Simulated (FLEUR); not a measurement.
FLEUR run on ZrO₂ (I4mm, 3 atoms in the cell): self-consistent single point.

Method: FLEUR with PBE, all-electron FLAPW (FLEUR), scalar-relativistic valence.

```yaml
crystal:
  lattice:
    - [0.00000, 2.55773, 2.55773]
    - [2.55773, 0.00000, 2.55773]
    - [2.55773, 2.55773, 0.00000]
  atoms:
    - { symbol: Zr, position: [0.00977, 0.00977, 0.99023] }
    - { symbol: O, position: [0.25000, 0.25000, 0.25000] }
    - { symbol: O, position: [0.75000, 0.75000, 0.75000] }
```

Reference input (self-consistent single point, DFT, PBE, all-electron FLAPW (FLEUR), scalar-relativistic valence): Kmax = 4.3 1/bohr; GmaxXC = 17.2 1/bohr; xcFunctional = pbe; jspins = 1; l_soc = F; mode = hist; fermiSmearingEnergy = 0.00036749 Htr; mesh (inpgen div1-3) = 4 4 4; inpgen gamma flag = true; Gmax = 17.2 1/bohr; numbands = 0; maxIterBroyd = 99. This run's input differs from it in these lines:

```diff
@@ -15,3 +15,3 @@
 &comp jspins=1 /
-&kpt div1=4 div2=4 div3=4 gamma=t /
+&kpt div1=7 div2=7 div3=7 /
 &end /
```

The program printed (abridged):

```
 Iteration:     1   Distance:      29.15127635 me/bohr^3
 Iteration:     2   Distance:      24.81468211 me/bohr^3
 Iteration:     3   Distance:       9.11651285 me/bohr^3
 Iteration:     4   Distance:      11.30466253 me/bohr^3
 Iteration:     5   Distance:       1.20206471 me/bohr^3
   [... 8 lines left out ...]
 Iteration:    14   Distance:       0.00051300 me/bohr^3
 Iteration:    15   Distance:       0.00008015 me/bohr^3
 Iteration:    16   Distance:       0.00005318 me/bohr^3
 Iteration:    17   Distance:       0.00000669 me/bohr^3
 Reset of history
 Run finished successfully
 Stop message:
   Structural relaxation: new displacements generated

[file out, last iteration]
             iter=     18
[...]
          total density-effective poten   -6.0705825940E+03
          total charge density-energy d   -1.3149987210E+02
 Updated energy parameters for spin:           1
[...]
 fermi energy and band-weighting factors:
    0.666943    0.698703    0.860400

[...]
FERMIE:
          first approx. to ef    (T=0)  :   0.357037 htr   (energy of the highest occ. eigenvalue)
          number of occ. states  (T=0)  :        480
          first approx. to seigv (T=0)  :  -4.330686 htr
          sum of weights of occ. states :  12.000000
          sum of semicore charge        :   0.000000 e
FERHIS:  Fermi-Energy by histogram:
          bandgap                     :   0.125474 htr
   [... lines left out ...]
          charge neutrality (T=0)     :   0.000000    (zero if the highest occ. eigenvalue is "entirely" occupied)
 Direct bandgap for spin            1 :   0.14356017316046649       Htr
 ---->    free energy=                     -3749.9287760879 htr
   [... lines left out ...]
      extrapolation for T->0
 ---->    total electron energy=           -3749.9287760879 htr
 ***** TOTAL FORCES ON ATOMS *****
 TOTAL FORCE FOR ATOM TYPE=  1  X=  0.000   Y=  0.000   Z=  0.094
                       FX_TOT= 0.000000 FY_TOT= 0.000000 FZ_TOT=-0.004409
 TOTAL FORCE FOR ATOM TYPE=  2  X=  2.417   Y=  2.417   Z=  2.417
                       FX_TOT= 0.000000 FY_TOT= 0.000000 FZ_TOT= 0.002052
```

The run converged in 17 iterations. FLEUR gives forces in its relaxation mode, with a further iteration, so its stop message speaks of a relaxation. Against the reference run the free energy goes up by 9.7 meV/atom, the largest force stays at 0.227 eV/Å and the gap on the mesh goes from 3.322 to 3.414 eV.

The starting cell has typed, rounded lattice constants, without a prior relaxation at this level. Its lattice was rescaled by up to half a per cent. One atom was moved a little off its site on purpose. Values depend on the basis (sphere radii, cutoffs, local orbitals), which need not be converged. Another mesh or the band path of this cell gives a smaller gap, so this value is not converged in the mesh.

Cost on one core of a shared machine: roughly 90 s.
